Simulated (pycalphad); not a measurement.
CALPHAD calculation (pycalphad, COST 507 light-alloy database (1999)), 1 atm. These are 1990s assessments: newer ones move some temperatures and phases. Kinetics are ignored, which matters at the lower temperatures.

Molar enthalpy of Cu-96.01Ni (wt.%) in equilibrium (SER reference):

```
T (K)  H (kJ/mol)  phases
-----  ----------  ------
1950        74.49  liquid
1850        70.23  liquid
1800        68.09  liquid
1750        65.96  liquid
1700        46.48     fcc
1650        44.58     fcc
1550        40.84     fcc
1450        37.20     fcc
1350        33.65     fcc
1250        30.19     fcc
1150        26.83     fcc
1050        23.55     fcc
950         20.36     fcc
850         17.25     fcc
750         14.20     fcc
650         11.17     fcc
550          7.78     fcc
```

Cooling from 1750 K to 1700 K, across the freezing range, releases 19.5 kJ/mol, or 331 J/g. The slope is 43 J/(mol K) in the liquid and 38 J/(mol K) just below the solidus, where it includes any heat of precipitation. Liquidus 1717 K, solidus 1714 K. Changes were sought between steps of 50 K, so a narrower field can be missed.
